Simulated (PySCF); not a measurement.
Gas-phase reaction: 3 CH3GeH3 → 3 GeH4 + C3H6 (cyclic)

Energies from PySCF (xtb for GFN2), thermal terms from the rigid-rotor harmonic-oscillator model, ideal gas at 1 bar. † marks an energy on the PBE0/def2-TZVP geometry and frequencies; other levels use their own. CCSD(T) freezes the core. 6-31G* has spherical d functions here. All species are closed-shell singlets. B3LYP is the form with VWN-RPA correlation. Ge: all electrons, no relativistic terms. CCSD(T) isn't extrapolated to the basis-set limit; its ΔH°(298 K) is 157.8 kJ in def2-SVP and 195.4 kJ in def2-TZVPP. The harmonic model lacks anharmonicity and excited electronic states, which grow with temperature; levels with a mode under 35 cm⁻¹ are left out. Internal rotation in CH3GeH3 is treated as a harmonic vibration of one conformer, which makes the entropy rough.

| level | ΔE electronic, kJ | ΔH°(298 K), kJ | ΔS°(298 K), J/K | ΔG°(600 K), kJ |
|---|---|---|---|---|
| B3LYP/def2-TZVP† | 194 | 175 | 81 | 128 |
| CCSD(T)/def2-SVP† | 177 | 158 | 81 | 111 |
| GFN2-xTB | 77 | 63 | 78 | 19 |
| HF/6-31G* | 180 | 160 | 83 | 112 |
| HF/def2-TZVP† | 188 | 169 | 81 | 122 |
| PBE/def2-SVP | 184 | 164 | 80 | 117 |
| PBE0/def2-QZVP† | 200 | 181 | 81 | 134 |
| PBE0/def2-TZVP | 201 | 181 | 81 | 135 |
| r2SCAN/def2-TZVP† | 206 | 187 | 81 | 140 |
ΔH° is lowest at GFN2-xTB and highest at r2SCAN/def2-TZVP†. No reference value is set beside these.
